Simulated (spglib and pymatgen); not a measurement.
**CaScSi3HO9 structure problem**

```cif
data_H2Ca2O18Sc2Si6
_chemical_formula_sum 'Ca2 Sc2 Si6 H2 O18'
_space_group_name_H-M_alt 'P-1'
_space_group_IT_number 2
_space_group_name_Hall '-P 1'
_cell_length_a 6.86659
_cell_length_b 7.14054
_cell_length_c 7.58639
_cell_angle_alpha 104.421
_cell_angle_beta 93.607
_cell_angle_gamma 91.837
loop_
_space_group_symop_operation_xyz
  'x, y, z'
  '-x, -y, -z'
loop_
_atom_site_label
_atom_site_type_symbol
_atom_site_symmetry_multiplicity
_atom_site_Wyckoff_symbol
_atom_site_fract_x
_atom_site_fract_y
_atom_site_fract_z
_atom_site_occupancy
Ca1 Ca 2 i 0.65660 0.08540 0.33150 1
Sc1 Sc 2 i 0.35120 0.40640 0.64300 1
Si1 Si 2 i 0.17560 0.09000 0.25880 1
Si2 Si 2 i 0.14340 0.52370 0.27840 1
Si3 Si 2 i 0.36630 0.74020 0.04550 1
H1 H 2 i 0.02930 0.16100 0.69490 1
O1 O 2 i 0.33380 0.12790 0.43670 1
O2 O 2 i 0.32810 0.57950 0.43820 1
O3 O 2 i 0.43880 0.24000 0.81580 1
O4 O 2 i 0.02740 0.02320 0.71000 1
O5 O 2 i 0.05390 0.36930 0.65260 1
O6 O 2 i 0.60520 0.32630 0.17170 1
O7 O 2 i 0.10170 0.28850 0.21560 1
O8 O 2 i 0.20460 0.59480 0.09940 1
O9 O 2 i 0.28100 0.96180 0.08150 1
```

Question: List the strongest reflections for Cu Kα radiation (λ = 1.54184 Å).

Answer: Simulated powder pattern, Cu Kα, λ = 1.54184 Å (kinematic, ideal powder, no thermal factors, no anomalous dispersion; the 30 strongest lines at most, above 1 %, up to 2θ = 90°):

| 2θ (°) | I/Imax (%) | hkl |
|---|---|---|
| 12.08 | 27 | (001) |
| 12.93 | 38 | (100) |
| 19.88 | 27 | (1 1 -1) |
| 22.82 | 31 | (-1 1 1) |
| 24.29 | 52 | (002) |
| 25.80 | 16 | (020) |
| 26.04 | 16 | (200) |
| 27.22 | 24 | (1 1 -2) |
| 27.95 | 84 | (-2 0 1) |
| 28.46 | 78 | (102) |
| 29.61 | 67 | (201) |
| 29.70 | 15 | (210) |
| 30.09 | 26 | (2 1 -1) |
| 30.79 | 100 | (0 -2 2) |
| 31.29 | 98 | (021) |
| 33.11 | 21 | (-1 2 1) |
| 36.55 | 29 | (2 -2 1) |
| 36.80 | 19 | (003) |
| 37.92 | 24 | (220) |
| 39.46 | 22 | (0 -2 3) |
| 39.50 | 19 | (300) |
| 40.54 | 21 | (-3 0 1) |
| 43.35 | 16 | (122) |
| 43.94 | 16 | (-2 0 3) |
| 46.62 | 13 | (-2 2 2)+(3 -2 0) |
| 51.21 | 33 | (0 -4 1) |
| 53.55 | 13 | (400) |
| 58.69 | 16 | (2 -4 0) |
| 65.49 | 13 | (421)+(1 4 -4) |
| 66.18 | 16 | (105) |

The structure is the DFT-relaxed one (GGA, GGA+U or r2SCAN) of Materials Project entry mp-707027. Worked out with spglib and pymatgen to 0.01 Å.
